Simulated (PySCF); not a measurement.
Gas-phase reaction: SnI4 + Cl2 = SnI2 + 2 ICl

Energies from PySCF (xtb for GFN2), thermal terms from the rigid-rotor harmonic-oscillator model, ideal gas at 1 bar. † marks an energy on the PBE0/def2-TZVP geometry and frequencies; other levels use their own. MP2 and CCSD(T) freeze the core. All species are closed-shell singlets. B3LYP is the form with VWN-RPA correlation. I, Sn: scalar-relativistic def2 core potential, no spin-orbit coupling. MP2 isn't extrapolated to the basis-set limit; its ΔH°(298 K) is 197.3 kJ in def2-SVP and 182.4 kJ in def2-TZVPP. CCSD(T) isn't extrapolated to the basis-set limit. The harmonic model lacks anharmonicity and excited electronic states, which grow with temperature; levels with a mode under 35 cm⁻¹ are left out. Soft modes under 120 cm⁻¹ make the harmonic entropy rough for SnI4, SnI2.

ΔH° and ΔS° at 298 K: B3LYP/def2-TZVP† 101 kJ, 169 J/K; BLYP/def2-TZVP† 74 kJ, 169 J/K; CCSD(T)/def2-SVP† 167 kJ, 169 J/K; GFN2-xTB 18 kJ, 161 J/K; M06-2X/def2-TZVP† 167 kJ, 169 J/K; MP2/def2-SVP† 197 kJ, 169 J/K.

Q: With the heat capacities included, give log10 K (1 bar) at 500, 600, 800, 1600, 2000 K from B3LYP/def2-TZVP†, BLYP/def2-TZVP†, CCSD(T)/def2-SVP†, GFN2-xTB, M06-2X/def2-TZVP†, MP2/def2-SVP†.

A: 
```json
[
 {"T (K)": "500", "B3LYP/def2-TZVP†": "-1.8", "BLYP/def2-TZVP†": "1.0", "CCSD(T)/def2-SVP†": "-8.7", "GFN2-xTB": "6.4", "M06-2X/def2-TZVP†": "-8.7", "MP2/def2-SVP†": "-11.9"},
 {"T (K)": "600", "B3LYP/def2-TZVP†": "-0.1", "BLYP/def2-TZVP†": "2.2", "CCSD(T)/def2-SVP†": "-5.9", "GFN2-xTB": "6.7", "M06-2X/def2-TZVP†": "-5.9", "MP2/def2-SVP†": "-8.5"},
 {"T (K)": "800", "B3LYP/def2-TZVP†": "2.0", "BLYP/def2-TZVP†": "3.7", "CCSD(T)/def2-SVP†": "-2.3", "GFN2-xTB": "7.0", "M06-2X/def2-TZVP†": "-2.3", "MP2/def2-SVP†": "-4.3"},
 {"T (K)": "1600", "B3LYP/def2-TZVP†": "5.0", "BLYP/def2-TZVP†": "5.8", "CCSD(T)/def2-SVP†": "2.8", "GFN2-xTB": "7.2", "M06-2X/def2-TZVP†": "2.8", "MP2/def2-SVP†": "1.8"},
 {"T (K)": "2000", "B3LYP/def2-TZVP†": "5.5", "BLYP/def2-TZVP†": "6.2", "CCSD(T)/def2-SVP†": "3.8", "GFN2-xTB": "7.2", "M06-2X/def2-TZVP†": "3.8", "MP2/def2-SVP†": "3.0"}
]
```
